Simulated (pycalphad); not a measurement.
All values are pycalphad results on the COST 507 light-alloy database (1999) (1 atm), not direct measurements. The data set is of 1999 and partly superseded. Kinetics are ignored, which matters at the lower temperatures.

Molar enthalpy of Al-41.87W (wt.%) in equilibrium (SER reference):

```tsv
T (°C)	H (kJ/mol)	phases
1577	56.28	liquid
1502	53.91	liquid
1427	51.53	liquid
1352	49.17	liquid
1277	42.24	liquid + AL4W
1202	37.11	liquid + AL4W
1127	33.80	liquid + AL4W
1052	30.98	liquid + AL4W
977	28.37	liquid + AL4W
902	25.86	liquid + AL4W
827	22.31	AL5W + liquid
752	19.90	AL5W + liquid
677	12.68	AL12W + AL5W
602	10.23	AL12W + AL5W
527	7.90	AL12W + AL5W
452	5.66	AL12W + AL5W
377	3.49	AL12W + AL5W
302	1.39	AL12W + AL5W
227	-0.65	AL12W + AL5W
```

Cooling from 1352 °C to 677 °C, across the freezing range, releases 36.5 kJ/mol, or 869 J/g. The slope is 32 J/(mol K) in the liquid and 33 J/(mol K) just below the solidus, where it includes any heat of precipitation. Liquidus 1312 °C, solidus 696 °C. Changes were sought between steps of 75 K, so a narrower field can be missed.

Database names, with the compositions (at.%) that they take in these runs: AL4W: Al 80 W 20; AL5W: Al 83 W 17; AL12W: Al 92 W 8.
